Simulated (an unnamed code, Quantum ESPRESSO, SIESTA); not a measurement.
One structure in several programs: LaPd (P1, 4 atoms in the cell)

Self-consistent single point, at a second geometry (lattice scaled by 0.98). First geometry:

```
CELL_PARAMETERS angstrom
      1.99297    -5.51707     0.00000
      1.99297     5.51707     0.00000
      0.00000     0.00000     4.65834
ATOMIC_POSITIONS crystal
  La 0.85583 0.12675 0.75360
  La 0.13706 0.86257 0.24398
  Pd 0.59759 0.41703 0.74769
  Pd 0.40952 0.59365 0.25474
```

Shared settings, as the unnamed code writes them: kpoints.mp_grid.grid = 5 5 4; scf.occupations.method = gaussian; scf.occupations.width = 0.05 eV. Potentials and cutoffs stand in the table.

```tsv
code	model	ΔF from the first geometry (meV/atom)	pressure (GPa)	largest force (eV/Å)	cutoff
Quantum ESPRESSO	PBEsol, GBRV 1.5 ultrasoft (PBESOL) pseudopotentials	-7.9	1.51	0.267	40 Ry
SIESTA	GGA PBEsol, numerical atomic orbitals DZP, PseudoDojo PBEsol standard norm-conserving potentials (rewritten from UPF to PSML)	9.0	3.68	0.491	grid 400 Ry
unnamed code	PBEsol, PAW files made with PBE	-9.4	1.30	0.261	default
```

Size of the force on each atom (eV/Å): Sizes of forces hide their directions.

```tsv
code	La1	La2	Pd3	Pd4
Quantum ESPRESSO	0.176	0.205	0.172	0.267
SIESTA	0.231	0.273	0.337	0.491
unnamed code	0.174	0.202	0.170	0.261
```

On the unnamed code's run: spin polarisation is off.

The spread over the programs that give each value: ΔF from the first geometry within 18.4 meV/atom; pressure within 2.38 GPa; largest force within 0.230 eV/Å.

SIESTA uses small atom-centred bases, whose incompleteness enters pressures, forces and empty levels differently from a plane-wave cutoff. The unnamed code's pressure is given at a fixed set of plane waves, as the other plane-wave codes print theirs. In the pressure, SIESTA (by 2.28) lies more than 1 GPa from the median of the plane-wave programs. In the force vectors, SIESTA (by 0.231) lies more than 0.08 eV/Å from the median of the plane-wave programs.

The shared mesh is coarse (it stands for a supercell whose shortest vector is 18 Å), so the values are not converged in it.

The starting cell comes from a database of computed structures (which also holds hypothetical and non-ambient phases and stackings), without a prior relaxation at this level. Its atoms were displaced at random from the sites of space group no. 63. For this run, on top of that: lattice scaled by 0.98.

Left out of this page: Elk (not drawn, or without a comparable value).

Keys are those of the unnamed code.
